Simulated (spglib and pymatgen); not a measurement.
Space group P2₁/c (No. 14); a = 5.6966 Å, b = 5.7065 Å, c = 5.7087 Å, α = γ = 90.00°, β = 90.06°

```csv
atom,site,symmetry,x,y,z
Ru,2a,-1,0.0000,0.0000,0.0000
Rh,2d,-1,0.5000,0.0000,0.5000
S,4e,1,0.1103,0.6171,0.1171
S,4e,1,0.3806,0.1131,0.1125
```

Problem. Generate every atomic position in the conventional cell.

Solution. 12 atoms, in fractional coordinates:

```json
[
 {"atom": "Ru", "x": "0.0000", "y": "0.0000", "z": "0.0000"},
 {"atom": "Ru", "x": "0.0000", "y": "0.5000", "z": "0.5000"},
 {"atom": "Rh", "x": "0.5000", "y": "0.0000", "z": "0.5000"},
 {"atom": "Rh", "x": "0.5000", "y": "0.5000", "z": "0.0000"},
 {"atom": "S", "x": "0.1103", "y": "0.6171", "z": "0.1171"},
 {"atom": "S", "x": "0.1103", "y": "0.8829", "z": "0.6171"},
 {"atom": "S", "x": "0.8897", "y": "0.1171", "z": "0.3829"},
 {"atom": "S", "x": "0.8897", "y": "0.3829", "z": "0.8829"},
 {"atom": "S", "x": "0.3806", "y": "0.1131", "z": "0.1125"},
 {"atom": "S", "x": "0.3806", "y": "0.3869", "z": "0.6125"},
 {"atom": "S", "x": "0.6194", "y": "0.6131", "z": "0.3875"},
 {"atom": "S", "x": "0.6194", "y": "0.8869", "z": "0.8875"}
]
```

Coordinates from mp-1219512 of the Materials Project (computed, not measured). By spglib and pymatgen, symprec 0.01 Å.
